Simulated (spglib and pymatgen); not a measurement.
## PmS structure problem

A powder of PmS is cubic.

Simulated powder pattern, Mo Kα, λ = 0.71073 Å (kinematic, ideal powder, no thermal factors, no anomalous dispersion; the 18 strongest lines at most, above 1 %, up to 2θ = 45°):

```csv
2θ (°),I/Imax (%)
12.40,73
14.33,100
20.32,78
23.88,42
24.96,29
28.90,14
31.55,18
32.40,39
35.59,29
37.83,13
41.33,8.8
43.31,13
43.96,18
```

Task: Assign Miller indices and find the cell.

Result: With 1/d² = (h² + k² + l²)/a², the values of sin²θ stand in the ratios 3 : 4 : 8 : 11 : 12 : 16 : 19 : 20 : 24 : 27 : 32 : 35 : 36. Centring F, a = b = c = 5.697 Å, α = β = γ = 90.00°. Lines: 12.40° (111), 14.33° (200), 20.32° (220), 23.88° (311), 24.96° (222), 28.90° (400), 31.55° (331), 32.40° (420), 35.59° (422), 37.83° (511)+(333), 41.33° (440), 43.31° (531), 43.96° (442)+(600). The structure behind the pattern has space group Fm-3m (No. 225); the lines alone need not fix it.

Structure: Materials Project mp-1232235, relaxed with DFT. By spglib and pymatgen, symprec 0.01 Å.
